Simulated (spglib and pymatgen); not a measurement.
The cell below is in an arbitrary setting: basis, origin, orientation and order of atoms are not standard.

```
CELL_PARAMETERS angstrom
     -1.51634     1.55031    -4.60220
     -2.34348   -11.54401    -2.45687
     -2.92949     9.58077     3.18972
ATOMIC_POSITIONS crystal
  Bi 0.69201 0.78805 0.45201
  Bi 0.69201 0.78805 0.95201
  Cl 0.26941 0.18355 0.59741
  Cl 0.11461 0.39255 0.30661
  F  0.99321 0.84485 0.11431
  F  0.81901 0.57615 0.38481
  F  0.87501 0.46905 0.56311
  F  0.06661 0.31995 0.64911
  F  0.51891 0.61765 0.92851
  F  0.80691 0.07745 0.82791
  F  0.31741 0.25615 0.25491
  F  0.86511 0.95845 0.97551
  F  0.39081 0.73125 0.78971
  F  0.28641 0.33705 0.11831
  F  0.34291 0.83075 0.59921
  F  0.09761 0.23905 0.78571
  F  0.04111 0.74535 0.30481
  F  0.50901 0.10705 0.34091
  F  0.56501 0.99995 0.51921
  F  0.57711 0.49865 0.07611
```

Task: Determine the space group and list the independent atoms.

Result: Triclinic, point group -1, Pearson symbol aP20; the primitive cell holds 20 atoms. Sites, in one of the equivalent choices of origin:

Space group P-1 (No. 2); a = 5.088 Å, b = 5.674 Å, c = 10.514 Å, α = 90.98°, β = 94.95°, γ = 93.14°

```
atom  site  symmetry       x       y       z
----  ----  --------  ------  ------  ------
Bi      1b        -1  0.0000  0.0000  0.5000
Bi      1a        -1  0.0000  0.0000  0.0000
Cl      2i         1  0.5774  0.6045  0.2501
F       2i         1  0.8269  0.1704  0.3531
F       2i         1  0.6988  0.0568  0.6055
F       2i         1  0.4056  0.5490  0.1173
F       2i         1  0.3746  0.4681  0.3348
F       2i         1  0.8851  0.2894  0.0865
F       2i         1  0.3491  0.0427  0.1045
F       2i         1  0.1270  0.2119  0.8553
F       2i         1  0.1830  0.3190  0.5699
```

Structure: Materials Project mp-28194, relaxed with DFT. By spglib and pymatgen, symprec 0.01 Å.
